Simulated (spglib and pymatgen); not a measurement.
**Cs2LiVO4: a form to analyse**

```cif
data_Cs8Li4O16V4
_chemical_formula_sum 'Cs8 Li4 V4 O16'
_space_group_name_H-M_alt 'Cmc21'
_space_group_IT_number 36
_space_group_name_Hall 'C 2c -2'
_cell_length_a 6.13199
_cell_length_b 12.53364
_cell_length_c 8.33380
_cell_angle_alpha 90.000
_cell_angle_beta 90.000
_cell_angle_gamma 90.000
loop_
_atom_site_label
_atom_site_type_symbol
_atom_site_symmetry_multiplicity
_atom_site_Wyckoff_symbol
_atom_site_fract_x
_atom_site_fract_y
_atom_site_fract_z
_atom_site_occupancy
Cs1 Cs 4 a 0.00000 0.60690 0.45753 1
Cs2 Cs 4 a 0.00000 0.07218 0.08817 1
Li1 Li 4 a 0.00000 0.20420 0.67674 1
V1 V 4 a 0.00000 0.29988 0.39548 1
O1 O 8 b 0.23488 0.33590 0.28961 1
O2 O 4 a 0.00000 0.63953 0.08439 1
O3 O 4 a 0.00000 0.16295 0.43948 1
```

Q: Treat the ions as point charges Cs +1, Li +1, V +5, O -2: what are the Madelung potentials and the lattice sum per formula unit?

A: Ewald energy -246.26 eV per Cs2LiVO4 (-23761 kJ/mol). Potentials: Cs (4a at 0.000, 0.607, 0.458) -8.69 V, Cs (4a at 0.000, 0.072, 0.088) -9.00 V, Li (4a) -16.07 V, V (4a) -51.34 V, O (8b) 25.33 V, O (4a at 0.000, 0.640, 0.084) 25.29 V, O (4a at 0.000, 0.163, 0.439) 25.07 V (zero of potential: the cell average). This is the point-charge term alone, without repulsion, polarisation or covalency.

Structure: Materials Project mp-541190, relaxed with DFT. By spglib and pymatgen, symprec 0.01 Å.
